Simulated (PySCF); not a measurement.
Gas-phase reaction: 2 (HBO2)3 + 3 H2 → 2 B3O3H3 + 3 H2O2

Computed with PySCF and rigid-rotor harmonic-oscillator thermochemistry at 1 bar. The comparison is the NASA 1993 polynomial table, which mixes measured and estimated data. After a fit of one offset per element over all species, the range-separated, M06-2X, PBE0/def2-QZVP and CCSD(T)/def2-TZVPP enthalpies, where run, lie to one side of the table for B3O3H3 (+31 kJ/mol): a fault of the table's entry, another state or a shared error of the levels is possible; this was not checked at source. † marks an energy on the PBE0/def2-TZVP geometry and frequencies. CCSD(T) freezes the core. All species are closed-shell singlets. For this reaction the table lies outside the span of B3LYP, M06-2X, MP2, r2SCAN, ωB97M-V, ωB97X-V in their largest bases here; which side is off was not settled. CCSD(T) isn't extrapolated to the basis-set limit. The table's entry may be an old estimate for (HBO2)3, B3O3H3 (not checked at source).

ωB97X-V/def2-TZVP† gives ΔH°(298 K) = 1722.3 kJ.

Problem. What does CCSD(T)/def2-SVP† give, and where does the table lie?

Solution. CCSD(T)/def2-SVP†: 1799.3 kJ. Table: 1699.6 kJ.
